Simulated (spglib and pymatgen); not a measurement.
A powder of RbSn is tetragonal.

Simulated powder pattern, Cu Kα, λ = 1.54184 Å (kinematic, ideal powder, no thermal factors, no anomalous dispersion; the 18 strongest lines at most, above 1 %, up to 2θ = 90°):

| 2θ (°) | I/Imax (%) |
|---|---|
| 13.99 | 81 |
| 14.97 | 17 |
| 23.75 | 18 |
| 27.56 | 100 |
| 28.56 | 93 |
| 29.67 | 26 |
| 30.18 | 23 |
| 30.20 | 31 |
| 30.55 | 29 |
| 31.62 | 34 |
| 34.18 | 19 |
| 35.86 | 35 |
| 40.26 | 16 |
| 44.26 | 16 |
| 44.87 | 19 |
| 48.24 | 20 |
| 52.04 | 27 |
| 53.23 | 24 |

Assign Miller indices and find the cell.

Centring I, a = b = 11.837 Å, c = 19.363 Å, α = β = γ = 90.00°. Lines: 13.99° (112), 14.97° (200), 23.75° (204), 27.56° (321), 28.56° (215), 29.67° (116), 30.18° (314), 30.20° (400), 30.55° (323), 31.62° (402), 34.18° (413), 35.86° (325), 40.26° (208), 44.26° (426), 44.87° (435), 48.24° (1 1 10), 52.04° (631), 53.23° (527). The structure behind the pattern has space group I4₁/acd, origin choice 1 (No. 142); the lines alone need not fix it.

Structure: Materials Project mp-11054, relaxed with DFT. By spglib and pymatgen, symprec 0.01 Å.
